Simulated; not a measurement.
CCl2, SMILES `Cl[C]Cl` (lower singlet) (charge 0, multiplicity 1). This singlet lies 0.90 eV below the relaxed triplet at the level composite: frozen-core CCSD(T) with HF/cc-pVQZ and the correlation energy extrapolated as X^-3 from cc-pVTZ and cc-pVQZ, plus CCSDT(Q) minus CCSD(T) in cc-pVDZ // PBE0-D3(BJ)/def2-TZVP.

Cartesian coordinates (Å):
```xyz
3

Cl     1.3949    -0.3278     0.0000
C     -0.0004     0.6573     0.0000
Cl    -1.3945    -0.3295     0.0000
```
Charge 0, spin multiplicity 1.

The restricted HF start is unstable towards unrestricted orbitals.

Question: Give the natural occupations of the active orbitals, the CASSCF energy and the corrected energy for frozen-core fic-MRCISD+Q@CASSCF(14e,10o)/cc-pVTZ // PBE0-D3(BJ)/def2-TZVP.

Answer: 
```json
{
  "natural_occupations": "2.00, 2.00, 1.99, 1.98, 1.98, 1.97, 1.93, 0.08, 0.04, 0.04",
  "CASSCF energy": "-956.8867 Ha",
  "corrected_energy": "-957.3742 Ha",
  "weight_of_the_reference": "0.878"
}
```
